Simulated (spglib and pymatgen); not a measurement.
```
CELL_PARAMETERS angstrom
      1.45759     0.84154     4.73064
     -1.45759     0.84154     4.73064
      0.00000    -1.68308     4.73064
ATOMIC_POSITIONS crystal
  Ag 0.00000 0.00000 0.00000
  Au 0.50000 0.50000 0.50000
```

Problem. Compute the reciprocal basis b1, b2, b3 (a_i·b_j = 2π δ_ij).

Solution. rows in 1/Å:
```
 2.1553   1.2444   0.4427
-2.1553   1.2444   0.4427
 0.0000  -2.4888   0.4427
```

Zone volume 7.125 Å⁻³.

Problem. How many irreducible k-points remain of a Γ-centred 17×17×17 mesh, with time reversal?

Solution. 489 of 4913.

Coordinates from mp-1229092 of the Materials Project (computed, not measured). Analysis: spglib and pymatgen, 0.01 Å.
